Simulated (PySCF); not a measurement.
Ga(F)2(Me)(OH2) (CH5F2GaO), SMILES O.[CH3][Ga]([F])[F] (of its parts, which are bonded in the computed structure), neutral, multiplicity 1.

Geometry optimised at B3LYP-D3(BJ)/def2-SVP. The structure was generated by enumeration; whether it is a known compound was not checked.

Vertical ionisation energy (IE) and electron affinity (EA) in eV. Rows of orbital energies are one-electron estimates. Where ΔSCF, EOM or ADC give a negative EA the extra electron is unbound and the value depends on the basis.

| level | IE | EA |
|---|---|---|
| −ε(HOMO), −ε(LUMO), HF/def2-TZVP (PySCF) | 12.18 | -2.75 |
| −ε(HOMO), −ε(LUMO), PBE/def2-TZVP (PySCF) | 7.49 | 1.12 |
